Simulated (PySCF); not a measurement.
GeH3O4, SMILES [O][Ge]([OH])([OH])[OH] (connectivity only; charge and spin as stated), charge -1, multiplicity 1. Geometry: B3LYP-D3(BJ)/def2-SVPD. The spin state was assumed, not searched. The isomer is the one that the SMILES or the coordinates give; other isomers of the formula were not compared. One conformer was computed; it need not be the lowest.

Method: PySCF with B3LYP-D3(BJ)/def2-SVPD.

Harmonic wavenumbers (cm⁻¹): 136, 162, 207, 249, 255, 261, 294, 314, 593, 616, 626, 861, 889, 926, 943, 3850, 3853, 3859. Rotational constants (GHz): 3.684, 3.450, 3.185; symmetry number 1.

Task: Work out the zero-point energy and the ideal-gas rigid-rotor harmonic-oscillator thermochemistry at 298.15 K and 1 atm.

Result: ZPE = ½ Σ hcν = ½ × 18893 cm⁻¹ = 27.01 kcal/mol. H − E(el) = 32.38 kcal/mol. Entropy in cal/(mol K): translation 40.71, rotation 26.48, vibration 17.18, total 84.37. G − E(el) = 7.23 kcal/mol. Cp = 27.18 cal/(mol K). Modes under 150 cm⁻¹ make the vibrational entropy uncertain.
